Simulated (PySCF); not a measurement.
Gas-phase reaction: W₂O₆ + 6 F₂ ⇌ 2 WF₆ + 2 O₃

Method: PySCF energies plus ideal-gas RRHO corrections (1 bar). † marks an energy on the PBE0/def2-TZVP geometry and frequencies. All species are closed-shell singlets. B3LYP is the form with VWN-RPA correlation. W: scalar-relativistic def2 core potential, no spin-orbit coupling. W₂O₆: computed as isolated molecules; such fragments, hydroxides, amides, oligomers or adducts are transient or little studied in the gas. Strong static correlation: O₃.

ωB97M-V/def2-TZVP† gives ΔH°(298 K) = -2056 kJ.

### Question
What do ωB97X-V/def2-TZVP†, B3LYP/def2-TZVP†, HF/def2-TZVP† give?

### Answer
ωB97X-V/def2-TZVP†: -2074 kJ; B3LYP/def2-TZVP†: -2058 kJ; HF/def2-TZVP†: -2013 kJ. For scale, ΔH°(298 K) is -2056 kJ at this level, -2074 kJ at ωB97X-V/def2-TZVP†, and runs from -3103 to -1995 kJ over the 17 levels computed.
